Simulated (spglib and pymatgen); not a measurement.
## CsGaBr₄: a form to analyse

```
CsGaBr4
1.0
   12.28088     0.00000     0.00000
    0.00000     7.57122     0.00000
    0.00000     0.00000    10.03566
Cs Ga Br
4 4 16
Direct
  0.31890   0.75000   0.67105
  0.68110   0.25000   0.32895
  0.18110   0.25000   0.17105
  0.81890   0.75000   0.82895
  0.42912   0.75000   0.19235
  0.57088   0.25000   0.80765
  0.07088   0.25000   0.69235
  0.92912   0.75000   0.30765
  0.90584   0.25000   0.57851
  0.09416   0.75000   0.42149
  0.59416   0.75000   0.07851
  0.40584   0.25000   0.92149
  0.08267   0.49822   0.83181
  0.91733   0.50178   0.16819
  0.41733   0.50178   0.33181
  0.58267   0.49822   0.66819
  0.58267   0.00178   0.66819
  0.41733   0.99822   0.33181
  0.91733   0.99822   0.16819
  0.08267   0.00178   0.83181
  0.77882   0.75000   0.45003
  0.22118   0.25000   0.54997
  0.72118   0.25000   0.95003
  0.27882   0.75000   0.04997
```

### Question
Give the reciprocal lattice vectors (with 2π) and the volume of the Brillouin zone.

### Answer
rows in 1/Å:
```
0.5116  0.0000  0.0000
0.0000  0.8299  0.0000
0.0000  0.0000  0.6261
```

Zone volume 0.2658 Å⁻³.

### Question
Reduce the Γ-centred 4×6×6 Monkhorst–Pack mesh by symmetry and time reversal: how many points are left?

### Answer
48 of 144.

Coordinates from mp-672251 of the Materials Project (computed, not measured). By spglib and pymatgen, symprec 0.01 Å.
